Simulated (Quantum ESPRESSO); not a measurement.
**Sm3TlC: which magnetic order is lowest**

Does Sm3TlC prefer parallel or opposed moments, or none?

Calculated with Quantum ESPRESSO 7.5; PBE with U = 7.5 eV on Sm f (atomic projectors); plane waves with SSSP 1.3 efficiency PBE potentials, no spin-orbit coupling.

Report form: the programs' logs are mostly left out.

## (1) Starting point

The structure is cubic, space group Pm-3m (No. 221). Conventional cell: a = 5.042 Å, b = 5.042 Å, c = 5.042 Å, α = 90.00°, β = 90.00°, γ = 90.00°. Sm has 2 C at 2.52 Å and 4 Tl at 3.57 Å and 8 Sm at 3.57 Å nearest. Nearest to Tl lie 12 Sm at 3.57 Å. Nearest to C lie 6 Sm at 2.52 Å. Farther neighbours are not listed.

The cell comes from Materials Project 2023-11-01, a database of computed structures, and need not be the stable phase.

## (2) Run 1 (ferro +++)

The signs are those of the starting moments on the seeded atoms, the atoms that are given a moment.

pw.in reads:

```
&CONTROL
  calculation = 'scf'
  prefix = 'pwscf'
  outdir = './tmp'
  pseudo_dir = './pseudo'
  disk_io = 'nowf'
/
&SYSTEM
  ibrav = 0
  celldm(1) = 8
  nat = 5
  ntyp = 3
  ecutwfc = 50
  ecutrho = 400
  nbnd = 50
  occupations = 'smearing'
  smearing = 'mv'
  degauss = 0.00999582
  nspin = 2
  starting_magnetization(1) = 0.3125
  starting_magnetization(2) = 0
  starting_magnetization(3) = 0
/
&ELECTRONS
  conv_thr = 1d-08
  electron_maxstep = 150
  mixing_beta = 0.3
/
ATOMIC_SPECIES
Sm    150.3600 Sm.paw.z_16.atompaw.wentzcovitch.v1.2.upf
Tl    204.3800 Tl_pbe_v1.2.uspp.F.UPF
C      12.0110 C.pbe-n-kjpaw_psl.1.0.0.UPF
CELL_PARAMETERS alat
   1.1910184377073    0.0000000000000    0.0000000000000
   0.0000000000000    1.1910184377073    0.0000000000000
   0.0000000000000    0.0000000000000    1.1910184377073
ATOMIC_POSITIONS crystal
Sm      0.5000000000    0.0000000000    0.5000000000
Sm      0.0000000000    0.5000000000    0.5000000000
Sm      0.5000000000    0.5000000000    0.0000000000
Tl      0.0000000000    0.0000000000    0.0000000000
C       0.5000000000    0.5000000000    0.5000000000
K_POINTS automatic
6 6 6 0 0 0
HUBBARD {atomic}
U Sm-4f 7.5000
```

Command:

```
> OMP_NUM_THREADS=1 mpirun -n 4 pw.x -nk 4 -in pw.in > pw.out
```

The job ended after 4.3 min (4 MPI ranks of Intel Xeon Platinum 8488C (Sapphire Rapids), shared host; peak memory 1.8 GiB; 17 min of CPU time).

Spin moment in the atom's sphere by atom:

| atom | spin moment in the atom's sphere (μB) |
| --- | --- |
| Sm1 | 5.38 |
| Sm2 | 5.38 |
| Sm3 | 5.38 |
| Tl4 | 0.06 |
| C5 | -0.39 |

This step gave:

```yaml
smearing_term_ts: 0.01536 eV
magnetization: 17.13 μB
absolute_magnetization: 17.95 μB
final_state: ferromagnetic
```

## (3) Run 2, typed as ferri ++−

pw.in reads:

```
&CONTROL
  calculation = 'scf'
  prefix = 'pwscf'
  outdir = './tmp'
  pseudo_dir = './pseudo'
  disk_io = 'nowf'
/
&SYSTEM
  ibrav = 0
  celldm(1) = 8
  nat = 5
  ntyp = 4
  ecutwfc = 50
  ecutrho = 400
  nbnd = 45
  occupations = 'smearing'
  smearing = 'mv'
  degauss = 0.00999582
  nspin = 2
  starting_magnetization(1) = 0.3125
  starting_magnetization(2) = -0.3125
  starting_magnetization(3) = 0
  starting_magnetization(4) = 0
/
&ELECTRONS
  conv_thr = 1d-08
  electron_maxstep = 150
  mixing_beta = 0.3
/
ATOMIC_SPECIES
Sm1   150.3600 Sm.paw.z_16.atompaw.wentzcovitch.v1.2.upf
Sm2   150.3600 Sm.paw.z_16.atompaw.wentzcovitch.v1.2.upf
Tl    204.3800 Tl_pbe_v1.2.uspp.F.UPF
C      12.0110 C.pbe-n-kjpaw_psl.1.0.0.UPF
CELL_PARAMETERS alat
   1.1910184377073    0.0000000000000    0.0000000000000
   0.0000000000000    1.1910184377073    0.0000000000000
   0.0000000000000    0.0000000000000    1.1910184377073
ATOMIC_POSITIONS crystal
Sm1     0.5000000000    0.0000000000    0.5000000000
Sm1     0.0000000000    0.5000000000    0.5000000000
Sm2     0.5000000000    0.5000000000    0.0000000000
Tl      0.0000000000    0.0000000000    0.0000000000
C       0.5000000000    0.5000000000    0.5000000000
K_POINTS automatic
6 6 6 0 0 0
HUBBARD {atomic}
U Sm1-4f 7.5000
U Sm2-4f 7.5000
```

It took 11 min on 4 MPI ranks; peak memory 2.1 GiB; 44 min of CPU time.

Spin moment in the atom's sphere by atom:

| atom | spin moment in the atom's sphere (μB) |
| --- | --- |
| Sm1 | 5.65 |
| Sm2 | 5.65 |
| Sm3 | -5.64 |
| Tl4 | 0.16 |
| C5 | -0.12 |

Numbers from this step:

```yaml
smearing_term_ts: -0.006791 eV
magnetization: 6.371 μB
absolute_magnetization: 18.46 μB
final_state: ferrimagnetic
```

## (4) Start 3: no spin polarisation

pw.in reads:

```
&CONTROL
  calculation = 'scf'
  prefix = 'pwscf'
  outdir = './tmp'
  pseudo_dir = './pseudo'
  disk_io = 'nowf'
/
&SYSTEM
  ibrav = 0
  celldm(1) = 8
  nat = 5
  ntyp = 3
  ecutwfc = 50
  ecutrho = 400
  nbnd = 43
  occupations = 'smearing'
  smearing = 'mv'
  degauss = 0.00999582
/
&ELECTRONS
  conv_thr = 1d-08
  electron_maxstep = 150
  mixing_beta = 0.3
/
ATOMIC_SPECIES
Sm    150.3600 Sm.paw.z_16.atompaw.wentzcovitch.v1.2.upf
Tl    204.3800 Tl_pbe_v1.2.uspp.F.UPF
C      12.0110 C.pbe-n-kjpaw_psl.1.0.0.UPF
CELL_PARAMETERS alat
   1.1910184377073    0.0000000000000    0.0000000000000
   0.0000000000000    1.1910184377073    0.0000000000000
   0.0000000000000    0.0000000000000    1.1910184377073
ATOMIC_POSITIONS crystal
Sm      0.5000000000    0.0000000000    0.5000000000
Sm      0.0000000000    0.5000000000    0.5000000000
Sm      0.5000000000    0.5000000000    0.0000000000
Tl      0.0000000000    0.0000000000    0.0000000000
C       0.5000000000    0.5000000000    0.5000000000
K_POINTS automatic
6 6 6 0 0 0
HUBBARD {atomic}
U Sm-4f 7.5000
```

It took 2 min on 4 MPI ranks; peak memory 1.6 GiB.

Read from the output:

| Quantity | Value |
| --- | --- |
| smearing term TS | 0.1157 eV |
| final state | non-magnetic (no spin polarisation) |

## (5) Energies of the orders

An order is kept where moments of 0.15 μB or more survive with the typed signs; meshes match where a doubled cell samples the same k points as the first cell.

Ferrimagnetic means that a moment over 0.15 μB on a transition or rare-earth metal, induced ones included, opposes the net moment. Orders:

| start | final state | typed order kept | energy over the lowest (meV a seeded atom) | largest site moment (μB) | net moment (μB a cell of the first run) | mesh matched | CPU time (s) |
| --- | --- | --- | --- | --- | --- | --- | --- |
| ferro +++ | ferromagnetic | yes | 1597 | 5.381 | 17.13 | yes | 1033 |
| ferri ++- | ferrimagnetic | yes | 0 | 5.649 | 6.371 | yes | 2662 |
| no spin polarisation | non-magnetic | - | 8634 | 0 | 0 | yes | 484.1 |

## (6) Fillings of the first corrected shells

| start | type | spin | occupation numbers |
| --- | --- | --- | --- |
| ferro +++ | Sm | up | 0.516 0.528 0.528 0.993 0.997 0.997 0.998 |
| ferro +++ | Sm | down | 0.000 0.001 0.001 0.001 0.004 0.004 0.007 |
| ferro +++ | Sm | up | 0.516 0.528 0.528 0.993 0.997 0.997 0.998 |
| ferro +++ | Sm | down | 0.000 0.001 0.001 0.001 0.004 0.004 0.007 |
| ferri ++- | Sm1 | up | 0.003 0.940 0.950 0.982 0.984 0.992 0.994 |
| ferri ++- | Sm1 | down | 0.001 0.001 0.001 0.001 0.003 0.004 0.005 |
| ferri ++- | Sm1 | up | 0.003 0.940 0.950 0.982 0.984 0.992 0.994 |
| ferri ++- | Sm1 | down | 0.001 0.001 0.001 0.001 0.003 0.004 0.005 |

## (7) What came out

| Quantity | Value |
| --- | --- |
| moments, largest by run | 5.38, 5.65, 0 μB |
| spread of the energies of the runs with moments | 1597 meV a seeded atom |

What this shows: Under a U these runs seem to end in unlike orbital states: the fillings of their corrected shells differ, or their energies lie too far apart for exchange alone. The differences are then no exchange energies, and the ranking says little of the magnetic order. Seeding all runs from one set of occupation matrices is the usual remedy. Open 4f shells have many stationary orbital fillings, so the state need not be the lowest, and spin-only moments miss the orbital part. The smearing is not Fermi–Dirac, so its width is no temperature.

[Logs and program files are shortened in this print: banners, set-up blocks, solver, clock and traceback lines can be left out without a mark of their own.]

[Logs are printed without paths, hosts, clocks, repeated set-up lines and the standing remarks that a program may print on its own settings, such as how far it seeks lower states.]

[Hosts, paths, dates, database ids (printed as entryN), source tags and the programs' standing remarks are cut or masked in the printed files.]

[Where a cell is said to come from a database of computed structures, the database is the Materials Project.]
